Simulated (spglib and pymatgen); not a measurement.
# CoNiO₃ structure problem

Space group R-3, hexagonal axes (No. 148); a = b = 4.8057 Å, c = 13.1045 Å, α = β = 90.00°, γ = 120.00°

```json
[
 {"atom": "Co", "site": "6c", "symmetry": "3.", "x": "0.0000", "y": "0.0000", "z": "0.1546"},
 {"atom": "Ni", "site": "6c", "symmetry": "3.", "x": "0.0000", "y": "0.0000", "z": "0.3523"},
 {"atom": "O", "site": "18f", "symmetry": "1", "x": "0.3090", "y": "0.0099", "z": "0.2472"}
]
```

Task: List the strongest reflections for neutron radiation (λ = 1.5401 Å).

Result: Simulated powder pattern, neutron, λ = 1.5401 Å (kinematic, ideal powder, no thermal factors, coherent scattering alone; the 30 strongest lines at most, above 1 %, up to 2θ = 90°):

```json
[
 {"2θ (°)": "20.31", "d (Å)": "4.368", "I/Imax (%)": "10.0", "hkl": "(0003)"},
 {"2θ (°)": "22.39", "d (Å)": "3.967", "I/Imax (%)": "11", "hkl": "(1 0 -1 1)"},
 {"2θ (°)": "25.32", "d (Å)": "3.513", "I/Imax (%)": "16", "hkl": "(0 1 -1 2)"},
 {"2θ (°)": "34.81", "d (Å)": "2.574", "I/Imax (%)": "20", "hkl": "(1 0 -1 4)"},
 {"2θ (°)": "37.38", "d (Å)": "2.403", "I/Imax (%)": "4.6", "hkl": "(1 1 -2 0)"},
 {"2θ (°)": "41.29", "d (Å)": "2.184", "I/Imax (%)": "3.5", "hkl": "(0006)"},
 {"2θ (°)": "42.91", "d (Å)": "2.105", "I/Imax (%)": "100", "hkl": "(1 1 -2 3)+(2 -1 -1 3)"},
 {"2θ (°)": "44.01", "d (Å)": "2.055", "I/Imax (%)": "6.6", "hkl": "(0 2 -2 1)"},
 {"2θ (°)": "52.00", "d (Å)": "1.757", "I/Imax (%)": "25", "hkl": "(0 2 -2 4)"},
 {"2θ (°)": "53.62", "d (Å)": "1.707", "I/Imax (%)": "9.4", "hkl": "(1 0 -1 7)"},
 {"2θ (°)": "56.91", "d (Å)": "1.616", "I/Imax (%)": "78", "hkl": "(2 -1 -1 6)+(1 1 -2 6)"},
 {"2θ (°)": "59.08", "d (Å)": "1.562", "I/Imax (%)": "9.8", "hkl": "(2 1 -3 1)+(3 -1 -2 1)"},
 {"2θ (°)": "60.46", "d (Å)": "1.530", "I/Imax (%)": "1.4", "hkl": "(3 -2 -1 2)+(1 2 -3 2)"},
 {"2θ (°)": "60.69", "d (Å)": "1.524", "I/Imax (%)": "4.4", "hkl": "(0 1 -1 8)"},
 {"2θ (°)": "65.78", "d (Å)": "1.418", "I/Imax (%)": "27", "hkl": "(3 -1 -2 4)+(2 1 -3 4)"},
 {"2θ (°)": "67.19", "d (Å)": "1.392", "I/Imax (%)": "3.5", "hkl": "(0 2 -2 7)"},
 {"2θ (°)": "67.43", "d (Å)": "1.387", "I/Imax (%)": "72", "hkl": "(3 0 -3 0)"},
 {"2θ (°)": "69.63", "d (Å)": "1.349", "I/Imax (%)": "4.3", "hkl": "(3 -2 -1 5)+(1 2 -3 5)"},
 {"2θ (°)": "71.24", "d (Å)": "1.322", "I/Imax (%)": "6.9", "hkl": "(0 3 -3 3)+(3 0 -3 3)"},
 {"2θ (°)": "76.06", "d (Å)": "1.250", "I/Imax (%)": "16", "hkl": "(1 0 -1 10)"},
 {"2θ (°)": "76.40", "d (Å)": "1.245", "I/Imax (%)": "32", "hkl": "(2 -1 -1 9)+(1 1 -2 9)"},
 {"2θ (°)": "79.49", "d (Å)": "1.204", "I/Imax (%)": "12", "hkl": "(3 -1 -2 7)+(2 1 -3 7)"},
 {"2θ (°)": "79.72", "d (Å)": "1.201", "I/Imax (%)": "1.9", "hkl": "(2 2 -4 0)"},
 {"2θ (°)": "82.23", "d (Å)": "1.171", "I/Imax (%)": "4.2", "hkl": "(0 3 -3 6)+(3 0 -3 6)"},
 {"2θ (°)": "83.33", "d (Å)": "1.158", "I/Imax (%)": "31", "hkl": "(4 -2 -2 3)+(2 2 -4 3)"},
 {"2θ (°)": "84.09", "d (Å)": "1.150", "I/Imax (%)": "3.1", "hkl": "(4 -3 -1 1)+(1 3 -4 1)"},
 {"2θ (°)": "84.50", "d (Å)": "1.145", "I/Imax (%)": "3.0", "hkl": "(0 1 -1 11)"},
 {"2θ (°)": "85.28", "d (Å)": "1.137", "I/Imax (%)": "9.4", "hkl": "(3 1 -4 2)+(4 -1 -3 2)"},
 {"2θ (°)": "87.96", "d (Å)": "1.109", "I/Imax (%)": "6.1", "hkl": "(0 2 -2 10)"},
 {"2θ (°)": "89.68", "d (Å)": "1.092", "I/Imax (%)": "8.7", "hkl": "(0 0 0 12)"}
]
```

Structure: Materials Project mp-1178424, relaxed with DFT. Analysis: spglib and pymatgen, 0.01 Å.
